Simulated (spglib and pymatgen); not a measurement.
# Al2HgS4 in Fd-3m

```cif
data_Al16Hg8S32
_chemical_formula_sum 'Al16 Hg8 S32'
_space_group_name_H-M_alt 'Fd-3m :1'
_space_group_IT_number 227
_space_group_name_Hall 'F 4d 2 3 -1d'
_cell_length_a 10.31737
_cell_length_b 10.31737
_cell_length_c 10.31737
_cell_angle_alpha 90.000
_cell_angle_beta 90.000
_cell_angle_gamma 90.000
loop_
_atom_site_label
_atom_site_type_symbol
_atom_site_symmetry_multiplicity
_atom_site_Wyckoff_symbol
_atom_site_fract_x
_atom_site_fract_y
_atom_site_fract_z
_atom_site_occupancy
Al1 Al 16 d 0.62500 0.62500 0.62500 1
Hg1 Hg 8 a 0.00000 0.00000 0.00000 1
S1 S 32 e 0.39016 0.39016 0.39016 1
```

Question: Do the factor-group analysis of the Γ-point phonons.

Answer: Point group m-3m, 14 atoms in the primitive cell, 42 modes. Γ = A1g + Eg + T1g + 3T2g + 2A2u + 2Eu + 5T1u + 2T2u. Acoustic: T1u. IR active: 4T1u. Raman active: A1g + Eg + 3T2g. Silent: T1g + 2A2u + 2Eu + 2T2u. (Labels as in phonopy's character tables, standard setting.)

Question: Can this crystal be polar, piezoelectric or chiral, and how many independent tensor components has it?

Answer: 
- Point group = m-3m
- Centre of inversion = yes
- Chiral (Sohncke) group = no
- Spontaneous polarisation = forbidden
- Dielectric tensor = 1 independent; non-zero ε11, ε22, ε33
- Piezoelectric tensor = all zero
- Elastic tensor = 3 independent; non-zero C11, C12, C13, C22, C23, C33, C44, C55, C66

(Cartesian frame: a along x, b in the xy plane; Voigt indices.)

The structure is the DFT-relaxed one (GGA, GGA+U or r2SCAN) of Materials Project entry mp-1104053. (spglib and pymatgen; tolerance 0.01 Å.)
